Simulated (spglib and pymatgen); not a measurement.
**Cr₂GaN in P6₃/mmc**

Space group P6₃/mmc (No. 194); a = b = 2.9401 Å, c = 12.2143 Å, α = β = 90.00°, γ = 120.00°

| atom | site | symmetry | x | y | z |
|---|---|---|---|---|---|
| Cr | 4f | 3m. | 0.6667 | 0.3333 | 0.0800 |
| Ga | 2c | -6m2 | 0.3333 | 0.6667 | 0.2500 |
| N | 2a | -3m. | 0.0000 | 0.0000 | 0.0000 |

List all atoms of the conventional cell.

8 atoms, in fractional coordinates:

```tsv
atom	x	y	z
Cr	0.3333	0.6667	0.5800
Cr	0.3333	0.6667	0.9200
Cr	0.6667	0.3333	0.0800
Cr	0.6667	0.3333	0.4200
Ga	0.3333	0.6667	0.2500
Ga	0.6667	0.3333	0.7500
N	0.0000	0.0000	0.0000
N	0.0000	0.0000	0.5000
```

The structure is the DFT-relaxed one (GGA, GGA+U or r2SCAN) of Materials Project entry mp-10371. Worked out with spglib and pymatgen to 0.01 Å.
